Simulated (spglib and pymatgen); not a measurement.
Space group I4₁/a, origin choice 1 (No. 88); a = b = 5.058 Å, c = 10.180 Å, α = β = γ = 90.00°

| atom | site | symmetry | x | y | z |
|---|---|---|---|---|---|
| Li | 4a | -4.. | 0.0000 | 0.0000 | 0.0000 |
| Sc | 4b | -4.. | 0.0000 | 0.0000 | 0.5000 |
| F | 16f | 1 | 0.2896 | 0.1782 | 0.0805 |

In the conventional cell, repeated periodically, the Li atom at (0.0000, 0.0000, 0.0000) of the first cell is replaced by Y; no atom relaxes.

**Question.** Give the symmetry of the changed crystal and its independent sites.

**Answer.** Tetragonal, point group -4 (order 4, from 8), Pearson symbol tP24. Geometry alone; nothing is said of energy. Sites in one of the equivalent settings:

Space group P-4 (No. 81); a = b = 5.0576 Å, c = 10.1799 Å, α = β = γ = 90.00°

```json
[
 {"atom": "Y", "site": "1a", "symmetry": "-4..", "x": "0.0000", "y": "0.0000", "z": "0.0000"},
 {"atom": "Li", "site": "2g", "symmetry": "2..", "x": "0.0000", "y": "0.5000", "z": "0.2500"},
 {"atom": "Sc", "site": "2g", "symmetry": "2..", "x": "0.5000", "y": "0.0000", "z": "0.2500"},
 {"atom": "Sc", "site": "1c", "symmetry": "-4..", "x": "0.5000", "y": "0.5000", "z": "0.0000"},
 {"atom": "F", "site": "4h", "symmetry": "1", "x": "0.2896", "y": "0.1782", "z": "0.0805"},
 {"atom": "F", "site": "4h", "symmetry": "1", "x": "0.1782", "y": "0.2104", "z": "0.3305"},
 {"atom": "F", "site": "4h", "symmetry": "1", "x": "0.2896", "y": "0.6782", "z": "0.1695"},
 {"atom": "F", "site": "4h", "symmetry": "1", "x": "0.2104", "y": "0.3218", "z": "0.5805"},
 {"atom": "Li", "site": "1d", "symmetry": "-4..", "x": "0.5000", "y": "0.5000", "z": "0.5000"},
 {"atom": "Sc", "site": "1b", "symmetry": "-4..", "x": "0.0000", "y": "0.0000", "z": "0.5000"}
]
```

Structure: Materials Project mp-559598, relaxed with DFT. Worked out with spglib and pymatgen to 0.01 Å.
